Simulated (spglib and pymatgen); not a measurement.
Space group P-62m (No. 189); a = b = 7.817 Å, c = 5.312 Å, α = β = 90.00°, γ = 120.00°

```csv
atom,site,symmetry,x,y,z
Ti,4h,3..,0.3333,0.6667,0.2603
Ti,3g,m2m,0.7506,0.7506,0.5000
Ti,3f,m2m,0.2387,0.2387,0.0000
Ga,3g,m2m,0.3867,0.3867,0.5000
Sb,3f,m2m,0.0000,0.3979,0.0000
```

The cell is strained by +3 % along [111]; perpendicular directions and fractional coordinates are kept.

Give the symmetry of the changed crystal and its independent sites.

Monoclinic, point group m (order 2, from 12), Pearson symbol mS32. (No energy is implied.) Sites in one of the equivalent settings:

Space group Cm (No. 8); a = 7.978 Å, b = 13.539 Å, c = 5.363 Å, α = 90.00°, β = 91.57°, γ = 90.00°

| atom | site | symmetry | x | y | z |
|---|---|---|---|---|---|
| Ti | 4b | 1 | 0.0000 | 0.3333 | 0.2603 |
| Ti | 4b | 1 | 0.0000 | 0.3333 | 0.7397 |
| Ti | 2a | m | 0.2506 | 0.5000 | 0.5000 |
| Ti | 4b | 1 | 0.1247 | 0.1247 | 0.5000 |
| Ti | 2a | m | 0.2387 | 0.0000 | 0.0000 |
| Ti | 4b | 1 | 0.3806 | 0.3806 | 0.0000 |
| Ga | 2a | m | 0.8867 | 0.5000 | 0.5000 |
| Ga | 4b | 1 | 0.3066 | 0.3066 | 0.5000 |
| Sb | 2a | m | 0.6021 | 0.0000 | 0.0000 |
| Sb | 4b | 1 | 0.1990 | 0.1990 | 0.0000 |

Coordinates from mp-1217250 of the Materials Project (computed, not measured). (spglib and pymatgen; tolerance 0.01 Å.)
